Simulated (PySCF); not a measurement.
Gas-phase reaction: 4 MoO3 + 6 HF ⇌ MoF6 + 3 MoO2(OH)2

Method: PySCF energies plus ideal-gas RRHO corrections (1 bar). † marks an energy on the PBE0/def2-TZVP geometry and frequencies; other levels use their own. MP2 freezes the core. All species are closed-shell singlets. Mo: scalar-relativistic def2 core potential, no spin-orbit coupling. MP2 isn't extrapolated to the basis-set limit. Strong static correlation: MoO3.

| level | ΔH°(298 K), kJ |
|---|---|
| HF/def2-TZVP† | ? |
| MP2/def2-SVP† | ? |
| MP2/def2-TZVPP† | -945 |
| PBE0/def2-QZVP† | -1294 |
| PBE0/def2-SVP† | -1439 |
| PBE0/def2-TZVP | -1278 |
| LDA/def2-TZVP† | ? |
| ωB97M-V/def2-TZVP† | ? |
| ωB97X-V/def2-TZVP† | -1352 |

### Question
What belongs in the gaps?

### Answer

- HF/def2-TZVP†, ΔH°(298 K), kJ: -1352
- MP2/def2-SVP†, ΔH°(298 K), kJ: -1010
- LDA/def2-TZVP†, ΔH°(298 K), kJ: -1506
- ωB97M-V/def2-TZVP†, ΔH°(298 K), kJ: -1336
